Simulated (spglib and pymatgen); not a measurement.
**La(SiAu)$_{2}$: a form to analyse**

La(SiAu)2: tetragonal, a = 4.3838 Å, b = 4.3838 Å, c = 10.1866 Å, α = 90.00°, β = 90.00°, γ = 90.00°.

Q: Give the spacings of the planes (-1 2 2) and (-1 2 -1) and the angle between them.

A: d(-1 2 2) = 1.830 Å, d(-1 2 -1) = 1.925 Å, angle between normals 31.9°; both lie in the zone [-2 -1 0].

Q: Compute d for (0 3 -1) and (231) and their interplanar angle.

A: d(0 3 -1) = 1.446 Å, d(231) = 1.207 Å, angle between normals 36.8°; both lie in the zone [3 -1 -3].

Q: Give the spacings of the planes (1 -2 1) and (-1 1 2) and the angle between them.

A: d(1 -2 1) = 1.925 Å, d(-1 1 2) = 2.648 Å, angle between normals 134.2°; both lie in the zone [-5 -3 -1].

The structure is the DFT-relaxed one (GGA, GGA+U or r2SCAN) of Materials Project entry mp-11859. Analysis: spglib and pymatgen, 0.01 Å.
